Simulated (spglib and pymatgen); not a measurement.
**HoSiRu structure problem**

HoSiRu: orthorhombic, a = 6.9564 Å, b = 4.3148 Å, c = 7.0291 Å, α = 90.00°, β = 90.00°, γ = 90.00°.

Question: Give the spacings of the planes (101) and (113) and the angle between them.

Answer: d(101) = 4.944 Å, d(113) = 1.974 Å, angle between normals 37.4°; both lie in the zone [-1 -2 1].

Question: Compute d for (-1 2 0) and (-2 3 2) and their interplanar angle.

Answer: d(-1 2 0) = 2.061 Å, d(-2 3 2) = 1.243 Å, angle between normals 21.3°; both lie in the zone [421].

Question: Compute d for (3 1 -1) and (-1 3 -1) and their interplanar angle.

Answer: d(3 1 -1) = 1.961 Å, d(-1 3 -1) = 1.381 Å, angle between normals 71.1°; both lie in the zone [125].

Structure: Materials Project mp-22497, relaxed with DFT. (spglib and pymatgen; tolerance 0.01 Å.)
